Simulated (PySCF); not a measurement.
Gas-phase reaction: AlCl₃ + N + 3 H ⇌ AlCl₃.NH₃

Energies from PySCF (xtb for GFN2), thermal terms from the rigid-rotor harmonic-oscillator model, ideal gas at 1 bar. † marks an energy on the PBE0/def2-TZVP geometry and frequencies; other levels use their own. MP2 freezes the core. 6-31G* has spherical d functions here. Open shells (unrestricted): N (multiplicity 4), H (multiplicity 2); the rest are closed-shell singlets. GFN2 has no spin-polarisation term. B3LYP is the form with VWN-RPA correlation. Adducts (AlCl₃.NH₃) have no counterpoise correction, and HF, PBE, BLYP, B3LYP and PBE0 lack dispersion. MP2 isn't extrapolated to the basis-set limit; its ΔH°(298 K) is -1227.5 kJ in def2-SVP and -1286.8 kJ in def2-TZVPP. The harmonic model lacks anharmonicity and excited electronic states, which grow with temperature; levels with a mode under 35 cm⁻¹ are left out. Soft modes under 120 cm⁻¹ make the harmonic entropy rough for AlCl₃.NH₃.

ΔH° and ΔS° at 298 K: B3LYP/6-31G* -1304 kJ, -435 J/K; B3LYP/def2-TZVP† -1309 kJ, -439 J/K; GFN2-xTB -1708 kJ, -430 J/K; MP2/def2-SVP† -1228 kJ, -439 J/K; MP2/def2-TZVPP† -1287 kJ, -439 J/K; PBE0/def2-TZVP -1300 kJ, -439 J/K.

Question: With the heat capacities included, give log10 K (1 bar) at 600, 800, 1400, 1800, 2500 K from B3LYP/6-31G*, B3LYP/def2-TZVP†, GFN2-xTB, MP2/def2-SVP†, MP2/def2-TZVPP†, PBE0/def2-TZVP.

Answer: 
```json
[
 {"T (K)": "600", "B3LYP/6-31G*": "90.4", "B3LYP/def2-TZVP†": "90.6", "GFN2-xTB": "125.9", "MP2/def2-SVP†": "83.5", "MP2/def2-TZVPP†": "88.7", "PBE0/def2-TZVP": "89.8"},
 {"T (K)": "800", "B3LYP/6-31G*": "61.7", "B3LYP/def2-TZVP†": "61.9", "GFN2-xTB": "88.5", "MP2/def2-SVP†": "56.5", "MP2/def2-TZVPP†": "60.4", "PBE0/def2-TZVP": "61.3"},
 {"T (K)": "1400", "B3LYP/6-31G*": "24.7", "B3LYP/def2-TZVP†": "24.7", "GFN2-xTB": "40.3", "MP2/def2-SVP†": "21.7", "MP2/def2-TZVPP†": "23.9", "PBE0/def2-TZVP": "24.4"},
 {"T (K)": "1800", "B3LYP/6-31G*": "13.7", "B3LYP/def2-TZVP†": "13.7", "GFN2-xTB": "25.9", "MP2/def2-SVP†": "11.3", "MP2/def2-TZVPP†": "13.0", "PBE0/def2-TZVP": "13.4"},
 {"T (K)": "2500", "B3LYP/6-31G*": "2.9", "B3LYP/def2-TZVP†": "2.8", "GFN2-xTB": "11.9", "MP2/def2-SVP†": "1.1", "MP2/def2-TZVPP†": "2.4", "PBE0/def2-TZVP": "2.7"}
]
```
